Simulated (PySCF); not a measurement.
Gas-phase reaction: 6 GeHCl + 4 H2 = Ge3H8 + 3 GeH2Cl2

Energies from PySCF, thermal terms from the rigid-rotor harmonic-oscillator model, ideal gas at 1 bar. † marks an energy on the PBE0/def2-TZVP geometry and frequencies; other levels use their own. 6-31G* has spherical d functions here. All species are closed-shell singlets. B3LYP is the form with VWN-RPA correlation. Ge: all electrons, no relativistic terms. GeHCl: computed as isolated molecules; such fragments, hydroxides, amides, oligomers or adducts are transient or little studied in the gas. The harmonic model lacks anharmonicity and excited electronic states, which grow with temperature; levels with a mode under 35 cm⁻¹ are left out. Internal rotation in Ge3H8 is treated as a harmonic vibration of one conformer, which makes the entropy rough.

| level | ΔE electronic, kJ | ΔH°(298 K), kJ | ΔS°(298 K), J/K | ΔG°(800 K), kJ |
|---|---|---|---|---|
| B3LYP/6-31G* | -644 | -584 | -816 | 72 |
| B3LYP/def2-TZVP† | -670 | -606 | -819 | 51 |
| HF/def2-TZVP† | -794 | -731 | -819 | -73 |
| PBE0/def2-SVP† | -894 | -831 | -819 | -173 |
| ωB97X-V/def2-TZVP† | -880 | -817 | -819 | -159 |
ΔH° is lowest at PBE0/def2-SVP† and highest at B3LYP/6-31G*. No reference value is set beside these.
